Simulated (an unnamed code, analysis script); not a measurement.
# Energy of a turned moment in NaFeAs, part 2 of 2

Wanted: the stiffness of the order of NaFeAs against turning one moment and its images, from self-consistent constrained states.

unnamed code; PBEsol, PAW set soft_1 (files made for PBE).

So far, largest spin moment in the atom's sphere (μB): step 2 (collinear start 1: ferro ++) 2.29; step 3 (collinear start 2: antiferro +-) 2.21; step 5 (the same state on a denser mesh) 2.21.

**6. Turned states in one run**

Level of this step: unnamed-code DFT on spinors, a batch of states with constrained moment directions; PBEsol, PAW set soft_1; PAW set soft_1 (unnamed code).

A canted state is in general not stationary, so a lock holds the direction of each moment by a field that the run finds for itself, with a floor under its size so that it cannot collapse. One batch solves all states on one mesh, so that their energies can be subtracted.

The input counts atoms from 0. Atom 3 (Fe) is the turned one, and with it all its lattice images.

The runs on spinors take the mesh 8×8×5.

input.yaml

```yaml
crystal:
  lattice:
    - [3.87676772, 0.0, 0.0]
    - [0.0, 3.87676772, 0.0]
    - [0.0, 0.0, 7.32216623]
  atoms:
    - { symbol: Na, position: [0.0, 0.5, 0.3571843] }
    - { symbol: Na, position: [0.5, 0.0, 0.6428157] }
    - { symbol: Fe, position: [0.0, 0.0, 0.0], spin: 2.21, spin_axis: [0.0, 0.0, 1.0] }
    - { symbol: Fe, position: [0.5, 0.5, 0.0], spin: 2.21, spin_axis: [0.0, 0.0, -1.0] }
    - { symbol: As, position: [0.5, 0.0, 0.21371917] }
    - { symbol: As, position: [0.0, 0.5, 0.78628083] }
kpoints:
  mp_grid: { grid: [8, 8, 5] }
hamiltonian:
  xc: pbesol
  pseudopotentials: { kind: paw, paw: { folder: soft_1 }, xc_functional: pbe }
scf:
  occupations: { method: fermi_dirac, width: 0.05 }
  max_iter: 120
  convergence: { dr2_threshold: 1.0e-08 }
  lower_state_search: "off"
basis:
  ecutwfc: 420.0
magnetization:
  noncollinear: true
magnetic_configurations:
  lock: { kind: ray, floor_fraction: 0.25 }
  seed: rotate
  angular_fan:
    site: 3
    rotation_axis: [0, 1, 0]
    angles_deg: [0, 30, 60, 90, 135, 180]
```

Launch:

```console
$ dft run input.yaml --threads 4 --pin off --max-ram 8192MiB --backend cpu --events-out ev --progress --plain --runs-dir out
```

Numbers of over 12 decimals in the logs are rounded to 6 here.

What it wrote:

```text
[...]
Crystal: 6 atoms, lattice volume = 110.047 Å³
Basis set: ecut = 420 eV, 2153 PW (Γ)
Bands: 96, of which v1, the nominal top of the filled ones, is band 80 counted from 1 (79 counted from 0)
Symmetry: 8 space group operations
k-points: 320 (irreducible under 1 space group operation)
[...]
Starting moments: Σ|m| = 4.42 μB on 2 of 6 sites
[...]
SCF iter   1: F=-21444.798448 eV  HF=-21480.027904 eV  |F-HF|=3.52e1  |Δ(HF+E_count)|=         —  Δρ=1.43e-1  dr2=3.65e1  dr2_m=1.69e0  ethr=4.56e-2  |M|=7.94e-16 ∫|m|=2.82e0 μB  |m|>n=0.0e0 m-floor=0.0e0 τ_xc=1.2e-15 mc-row=0.0e0  β_m=0.30  ⟨swp⟩=2.1  Hψ=141940  notcnv=0
[...]
spin=Noncollinear: Kerker preconditioning applied to the charge; magnetization (m_x, m_y, m_z) channels mix plain (no charge-response kernel on spin).
SCF iter   2: F=-21471.676737 eV  HF=-21478.068822 eV  |F-HF|=6.39e0  |Δ(HF+E_count)|=    1.96e0  Δρ=9.15e-2  dr2=6.22e0  dr2_m=9.66e-2  ethr=4.56e-2  |M|=1.84e-15 ∫|m|=4.27e0 μB  |m|>n=0.0e0 m-floor=0.0e0 τ_xc=2.1e-15 mc-row=0.0e0  β_m=0.26  ⟨swp⟩=3.1  Hψ=66728  notcnv=0  defer=8
[...]
SCF iter  16: F=-21476.874709 eV  HF=-21476.874709 eV  |F-HF|=6.51e-10  |Δ(HF+E_count)|=   6.82e-9  Δρ=9.30e-7  dr2=1.30e-9  dr2_m=3.22e-11  ethr=7.72e-11  |M|=1.97e-15 ∫|m|=4.90e0 μB  |m|>n=0.0e0 m-floor=0.0e0 τ_xc=2.3e-9 mc-row=0.0e0  ⟨swp⟩=3.3  Hψ=59404  notcnv=0
SCF 1 converged in 16 iterations: F = -21476.874709 eV  dr2 = 1.30e-9
[...]
── magnetic configuration reference member: converged ──
── magnetic configuration member 1/6: fan3.0 ──
[...]
eigensolver tolerance schedule: the retry pair's looser diagonalisation over-reported the residual by 97663.98 of it (diagonalisation noise at an unbounded share of the residual, at the tolerance the schedule requests for it); recorded, not acted on — ethr = c·dr2/N_el stays at c = 1.0e-1
[...]
SCF 1 converged in 3 iterations: F = -21476.874709 eV  dr2 = 3.40e-9
── member 1 fan3.0: converged ──
── magnetic configuration member 2/6: fan3.30 ──
Symmetry: 1 space group operations
k-points: 320
[...]
SCF 1 converged in 14 iterations: F = -21476.866637 eV  dr2 = 8.22e-9
[...]
── member 2 fan3.30: converged ──
── magnetic configuration member 3/6: fan3.60 ──
[...]
Constraint outer step 1 at iter 17: max|Δm| = 1.69e-2 μB  λ_eff = 1.000 eV/μB²  [c0 t0: gradient δμ = +3.385e-2 eV/μB]
[...]
SCF 1 converged in 27 iterations: F = -21476.840964 eV  dr2 = 9.39e-9
── member 3 fan3.60: converged ──
── magnetic configuration member 4/6: fan3.90 ──
[...]
SCF 1 converged in 33 iterations: F = -21476.803900 eV  dr2 = 7.21e-9
── member 4 fan3.90: converged ──
── magnetic configuration member 5/6: fan3.135 ──
[...]
SCF 1 converged in 23 iterations: F = -21476.780201 eV  dr2 = 4.70e-9
── member 5 fan3.135: converged ──
── magnetic configuration member 6/6: fan3.180 ──
[...]
SCF 1 converged in 13 iterations: F = -21476.794843 eV  dr2 = 6.94e-9
── member 6 fan3.180: converged ──
SCF converged after 16 iterations
Magnetization: |M| = 0.0000 μB,  M = (-0.0000, -0.0000, +0.0000) μB
Absolute magnetization: 4.9069 μB (∫|m|, with the PAW one-centre terms)
  site 0: m = (-0.0000, -0.0000, +0.0000) μB, |m| = 0.0000 μB  (R = 1.21 Å)
  site 1: m = (+0.0000, -0.0000, +0.0000) μB, |m| = 0.0000 μB  (R = 1.21 Å)
  site 2: m = (-0.0000, +0.0000, +2.2075) μB, |m| = 2.2075 μB  (R = 1.03 Å)
  site 3: m = (+0.0000, +0.0000, -2.2075) μB, |m| = 2.2075 μB  (R = 1.03 Å)
  site 4: m = (-0.0000, -0.0000, -0.0000) μB, |m| = 0.0000 μB  (R = 1.03 Å)
  site 5: m = (-0.0000, -0.0000, +0.0000) μB, |m| = 0.0000 μB  (R = 1.03 Å)
--- Magnetisation constraints (ε_frz = 1.0e-4 eV) ---
  site  kind           target                      achieved (μB)             |Δ|max (μB)  g (eV/μB)                 λ_eff  esc  ok   flags
  2     per_site_axis  ê (+0.000, +0.000, +1.000)  (+0.000, +0.000, +2.208)  0.00e0       (+0.0e0, +0.0e0, +0.0e0)  1.000  0    yes
  3     per_site_axis  ê (+0.000, +0.000, -1.000)  (+0.000, +0.000, -2.208)  0.00e0       (+0.0e0, +0.0e0, +0.0e0)  1.000  0    yes
Free energy (F): -21476.874709 eV
[...]
Internal energy: -21476.835414 eV  (E = F + TS)
E sigma→0 (E₀):  -21476.855062 eV
Entropy (-TS):   -0.039295 eV (-6.549 meV/atom)
Fermi energy:    9.275217 eV
[...]
--- Band table (eV; the first three rows and the last of 320) ---
  k-point 0: bands = [... 76 lower, 9.1410, 9.1410, 9.1410, 9.1410, 9.8063, 9.8063, 9.8210, 9.8210, ... 12 higher]
  k-point 1: bands = [... 76 lower, 9.1438, 9.1438, 9.1438, 9.1438, 9.5398, 9.5398, 9.8210, 9.8210, ... 12 higher]
  k-point 2: bands = [... 76 lower, 9.1487, 9.1487, 9.1487, 9.1487, 9.3800, 9.3800, 9.8210, 9.8210, ... 12 higher]
  k-point 319: bands = [... 76 lower, 8.7506, 8.7506, 9.0350, 9.0350, 9.8131, 9.8131, 9.9496, 9.9496, ... 12 higher]
--- Magnetic configurations: 6 members + reference (common group order 1, 320 k-points under it; ray lock λ = 1 eV/μ_B², moment radius default, seed rotate, symmetry detected) ---
  F: the free energy, without the constraint's penalty, at the texture the member reached; Δ(F+E_count)@target: (F + electron-count term + first-order target correction) against the reference's — the energy at the target texture, the difference a fit consumes
  member                      status             F (eV) Δ(F+E_count)@target (meV)  max|Δm| μB  max|g| eV/μB  outer  esc   |G|
  reference                converged     -21476.8747093                    +0.000      0.00e0        0.00e0      0    0     8
  fan3.0                   converged     -21476.8747093                    +0.000      0.00e0        0.00e0      0    0     8
  fan3.30                  converged     -21476.8666374                    +8.228     6.24e-3       1.25e-2      0    0     1
  fan3.60                  converged     -21476.8409637                   +33.762     2.44e-4       3.43e-2      1    0     1
[...]
fan3.135                 converged     -21476.7802007                   +94.511     7.35e-4       1.47e-3      0    0     1
[...]
```

Elapsed: 39 min, on 4 threads of Arm Neoverse V2, shared host; peak memory 4.4 GiB.

The batch gives an energy and a set of moments for each member that converges.

A side run below starts from the input of a single locked state, not from the batch.

**7. Side runs that gave no result**

| changed | outcome |
| --- | --- |
| crystal.atoms[1].position | refused or stopped by the program |

**8. Reading the batch**

All numbers here come from the batch. Energies are free energies plus the run's first-order correction to the targets, less the reference.

| angle (°) | energy (meV a cell) | turned moment (μB) |
| --- | --- | --- |
| 0 | 0.00 | 2.208 |
| 30 | 8.23 | 2.162 |
| 60 | 33.76 | 2.087 |
| 90 | 70.80 | 2.003 |
| 135 | 94.51 | 2.127 |
| 180 | 79.87 | 2.353 |

**9. Results**

* energy at 180°: 79.9 meV a cell
* turned moment: 2.21 μB at 0°, 2.35 μB at 180°

Every turn costs energy, 79.9 meV a cell at 180°, so the antiferromagnetic reference is stable against this one rotation; no orders other than those typed and the 180° state were run. The turned moment keeps its size within 9.3 %. A bilinear and a biquadratic term do not describe the curve, so no constants are given. Spin–orbit coupling is switched off, and couplings of the turned atom to its own lattice images don't enter, since these turn with it. Energies are free energies at a smearing of 0.05 eV, and with partly filled levels differences shift, at times strongly, as the smearing goes to zero. In doubt: the program's search for lower states was switched off, so a lower magnetic state than those reached may exist.

[Logs and program files are shortened in this print: banners, set-up blocks, solver, clock and traceback lines can be left out without a mark of their own.]

[Logs are printed without paths, hosts, clocks, repeated set-up lines and the standing remarks that a program may print on its own settings, such as how far it seeks lower states.]

[Hosts, paths, dates, database ids (printed as entryN), source tags and the programs' standing remarks are cut or masked in the printed files.]
